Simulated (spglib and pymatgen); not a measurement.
Cd(GaCl4)2: a form to analyse

The cell below is in an arbitrary setting: basis, origin, orientation and order of atoms are not standard.

```cif
data_Cd2Cl16Ga4
_chemical_formula_sum 'Cd2 Cl16 Ga4'
_space_group_name_H-M_alt 'P 1'
_space_group_IT_number 1
_cell_length_a 9.78754
_cell_length_b 16.51233
_cell_length_c 14.56460
_cell_angle_alpha 60.520
_cell_angle_beta 109.203
_cell_angle_gamma 51.924
loop_
_space_group_symop_operation_xyz
  'x, y, z'
loop_
_atom_site_label
_atom_site_type_symbol
_atom_site_fract_x
_atom_site_fract_y
_atom_site_fract_z
_atom_site_occupancy
Cd1 Cd 0.80035 0.04318 0.54567 1
Cd2 Cd 0.27635 0.05518 0.03367 1
Cl1 Cl 0.62505 0.58148 0.56687 1
Cl2 Cl 0.99305 0.15518 0.25997 1
Cl3 Cl 0.01825 0.50438 0.52437 1
Cl4 Cl 0.06335 0.11038 0.79627 1
Cl5 Cl 0.37865 0.07718 0.20867 1
Cl6 Cl 0.01005 0.51948 0.01957 1
Cl7 Cl 0.46805 0.03558 0.73537 1
Cl8 Cl 0.30365 0.36778 0.90317 1
Cl9 Cl 0.40545 0.31378 0.47207 1
Cl10 Cl 0.25025 0.77658 0.13857 1
Cl11 Cl 0.77785 0.87458 0.65417 1
Cl12 Cl 0.50945 0.65058 0.02187 1
Cl13 Cl 0.74205 0.90348 0.13557 1
Cl14 Cl 0.64905 0.31948 0.32887 1
Cl15 Cl 0.21855 0.78278 0.62387 1
Cl16 Cl 0.71945 0.29558 0.87687 1
Ga1 Ga 0.83105 0.32188 0.00647 1
Ga2 Ga 0.16585 0.35168 0.77837 1
Ga3 Ga 0.06945 0.95268 0.87567 1
Ga4 Ga 0.94585 0.71168 0.91837 1
```

### Question
Determine the space group and list the independent atoms.

### Answer
Monoclinic, point group m, Pearson symbol mP22; the primitive cell holds 22 atoms. Sites, in one of the equivalent choices of origin:

Space group Pc (No. 7); a = 7.125 Å, b = 6.711 Å, c = 13.004 Å, α = γ = 90.00°, β = 92.40°

```json
[
 {"atom": "Cd", "site": "2a", "symmetry": "1", "x": "0.0765", "y": "0.2440", "z": "0.6828"},
 {"atom": "Ga", "site": "2a", "symmetry": "1", "x": "0.2279", "y": "0.0654", "z": "0.9223"},
 {"atom": "Ga", "site": "2a", "symmetry": "1", "x": "0.6352", "y": "0.5700", "z": "0.2240"},
 {"atom": "Cl", "site": "2a", "symmetry": "1", "x": "0.6061", "y": "0.4161", "z": "0.3649"},
 {"atom": "Cl", "site": "2a", "symmetry": "1", "x": "0.7347", "y": "0.1190", "z": "0.7423"},
 {"atom": "Cl", "site": "2a", "symmetry": "1", "x": "0.4861", "y": "0.0607", "z": "0.0091"},
 {"atom": "Cl", "site": "2a", "symmetry": "1", "x": "0.9969", "y": "0.0862", "z": "0.5006"},
 {"atom": "Cl", "site": "2a", "symmetry": "1", "x": "0.1272", "y": "0.6317", "z": "0.3798"},
 {"atom": "Cl", "site": "2a", "symmetry": "1", "x": "0.3761", "y": "0.5649", "z": "0.1227"},
 {"atom": "Cl", "site": "2a", "symmetry": "1", "x": "0.8644", "y": "0.4420", "z": "0.1330"},
 {"atom": "Cl", "site": "2a", "symmetry": "1", "x": "0.2362", "y": "0.0725", "z": "0.2664"}
]
```

Structure: Materials Project mp-1213982, relaxed with DFT. By spglib and pymatgen, symprec 0.01 Å.
